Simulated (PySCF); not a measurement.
Gas-phase reaction: SiCl3 + SiH2Cl + O = SiCl3OH + SiHCl

Energies from PySCF, thermal terms from the rigid-rotor harmonic-oscillator model, ideal gas at 1 bar. † marks an energy on the PBE0/def2-TZVP geometry and frequencies; other levels use their own. MP2 freezes the core. 6-31G* has spherical d functions here. Open shells (unrestricted): SiCl3 (multiplicity 2), SiH2Cl (multiplicity 2), O (multiplicity 3); the rest are closed-shell singlets. Spin-orbit splitting is ignored; it lowers the true energy and changes the entropy of O. B3LYP is the form with VWN-RPA correlation. SiH2Cl, SiCl3OH, SiHCl: computed as isolated molecules; such fragments, hydroxides, amides, oligomers or adducts are transient or little studied in the gas. MP2 isn't extrapolated to the basis-set limit.

```tsv
level	ΔH°(298 K), kJ
B3LYP/6-31G*	___
BLYP/def2-TZVP†	-690
MP2/def2-SVP†	___
MP2/def2-TZVPP†	___
PBE/def2-TZVP†	-703
PBE0/def2-QZVP†	-680
r2SCAN/def2-TZVP†	-672
```

### Question
Complete the blanks.

### Answer

- B3LYP/6-31G*, ΔH°(298 K), kJ: -658
- MP2/def2-SVP†, ΔH°(298 K), kJ: -681
- MP2/def2-TZVPP†, ΔH°(298 K), kJ: -735
